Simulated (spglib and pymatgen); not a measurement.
A powder of Y3In is hexagonal.

Simulated powder pattern, Cu Kα, λ = 1.54184 Å (kinematic, ideal powder, no thermal factors, no anomalous dispersion; the 18 strongest lines at most, above 1 %, up to 2θ = 90°):

| 2θ (°) | I/Imax (%) |
|---|---|
| 14.81 | 1.6 |
| 29.88 | 23 |
| 31.63 | 27 |
| 33.90 | 100 |
| 43.09 | 1.0 |
| 44.06 | 16 |
| 53.04 | 18 |
| 57.80 | 21 |
| 62.07 | 2.8 |
| 63.08 | 21 |
| 64.45 | 15 |
| 66.05 | 3.1 |
| 71.34 | 3.6 |
| 74.16 | 3.3 |
| 82.29 | 7.5 |
| 86.00 | 2.2 |
| 88.13 | 13 |
| 89.59 | 8.4 |

Problem. Assign Miller indices and find the cell.

Solution. Centring P, a = b = 6.9065 Å, c = 5.6579 Å, α = β = 90.00°, γ = 120.00°. Lines: 14.81° (1 0 -1 0), 29.88° (2 0 -2 0), 31.63° (0002), 33.90° (2 0 -2 1), 43.09° (2 1 -3 1), 44.06° (2 0 -2 2), 53.04° (2 2 -4 0), 57.80° (2 0 -2 3), 62.07° (4 0 -4 0), 63.08° (2 2 -4 2), 64.45° (4 0 -4 1), 66.05° (0004), 71.34° (4 0 -4 2), 74.16° (2 0 -2 4), 82.29° (4 0 -4 3), 86.00° (4 2 -6 0), 88.13° (4 2 -6 1), 89.59° (2 2 -4 4). The structure behind the pattern has space group P6₃/mmc (No. 194); the lines alone need not fix it.

The structure is the DFT-relaxed one (GGA, GGA+U or r2SCAN) of Materials Project entry mp-1187884. Worked out with spglib and pymatgen to 0.01 Å.
